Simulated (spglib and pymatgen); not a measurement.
An unreduced description of a crystal follows.

```
TlSO3F
1.0
  -12.09651     4.14238    -7.92890
   -9.43691     8.47104    -6.00090
   -6.26807     8.63839   -10.74793
F O S Tl
4 12 4 4
Direct
  0.82909   0.27685   0.70527
  0.53785   0.56809   0.20527
  0.32909   0.20729   0.70527
  0.03785   0.49853   0.20527
  0.92156   0.68968   0.98904
  0.44538   0.16586   0.48904
  0.92156   0.25722   0.42150
  0.44538   0.73340   0.92150
  0.61051   0.87649   0.20527
  0.42156   0.60952   0.42150
  0.94538   0.08570   0.92150
  0.75643   0.73057   0.70527
  0.42156   0.04198   0.98904
  0.94538   0.51816   0.48904
  0.11051   0.04481   0.20527
  0.25643   0.89889   0.70527
  0.51273   0.93054   0.70527
  0.35421   0.84484   0.20527
  0.01273   0.18632   0.70527
  0.85421   0.58906   0.20527
  0.47603   0.22834   0.20527
  0.39091   0.54704   0.70527
  0.97603   0.96192   0.20527
  0.89091   0.81346   0.70527
```

Find the space group, the conventional cell and the occupied Wyckoff positions.

Orthorhombic, point group mmm, Pearson symbol oP24; the primitive cell holds 24 atoms. Sites, in one of the equivalent choices of origin:

Space group Pnma (No. 62); a = 5.434 Å, b = 5.710 Å, c = 14.029 Å, α = 90.00°, β = 90.00°, γ = 90.00°

```
atom  site  symmetry       x       y       z
----  ----  --------  ------  ------  ------
Tl      4c       .m.  0.0426  0.7500  0.1332
S       4c       .m.  0.0793  0.2500  0.3721
O       4c       .m.  0.3230  0.2500  0.4158
O       8d         1  0.0119  0.0338  0.3238
F       4c       .m.  0.3956  0.2500  0.0348
```

Structure: Materials Project mp-1190566, relaxed with DFT. Worked out with spglib and pymatgen to 0.01 Å.
